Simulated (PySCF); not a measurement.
Gas-phase reaction: SiH2(NH2)2 = HSiNH2 + N + 3 H

Method: PySCF energies (xtb for GFN2) plus ideal-gas RRHO corrections (1 bar). † marks an energy on the PBE0/def2-TZVP geometry and frequencies; other levels use their own. MP2 freezes the core. 6-31G* has spherical d functions here. Open shells (unrestricted): N (multiplicity 4), H (multiplicity 2); the rest are closed-shell singlets. GFN2 has no spin-polarisation term. B3LYP is the form with VWN-RPA correlation. No R ln 2 is added for the mirror-image form of SiH2(NH2)2. SiH2(NH2)2, HSiNH2: computed as isolated molecules; such fragments, hydroxides, amides, oligomers or adducts are transient or little studied in the gas. MP2 isn't extrapolated to the basis-set limit; its ΔH°(298 K) is 1265.9 kJ in def2-SVP and 1357.0 kJ in def2-TZVPP. The harmonic model lacks anharmonicity and excited electronic states, which grow with temperature; levels with a mode under 35 cm⁻¹ are left out. Internal rotation in SiH2(NH2)2, HSiNH2 is treated as a harmonic vibration of one conformer, which makes the entropy rough.

ΔH° and ΔS° at 298 K: B3LYP/6-31G* 1332 kJ, 455 J/K; B3LYP/def2-TZVP† 1373 kJ, 453 J/K; GFN2-xTB 1876 kJ, 458 J/K; HF/6-31G* 924 kJ, 456 J/K; MP2/def2-TZVPP† 1357 kJ, 453 J/K.

Problem. With the heat capacities included, give log10 K (1 bar) at 600, 800, 1000, 1600, 1800 K from B3LYP/6-31G*, B3LYP/def2-TZVP†, GFN2-xTB, HF/6-31G*, MP2/def2-TZVPP†.

Solution. 
```tsv
T (K)	B3LYP/6-31G*	B3LYP/def2-TZVP†	GFN2-xTB	HF/6-31G*	MP2/def2-TZVPP†
600	-91.8	-95.5	-139.1	-56.3	-94.1
800	-62.6	-65.4	-98.0	-35.9	-64.3
1000	-45.0	-47.3	-73.2	-23.6	-46.4
1600	-18.5	-20.0	-36.1	-5.1	-19.5
1800	-13.6	-15.0	-29.3	-1.7	-14.5
```
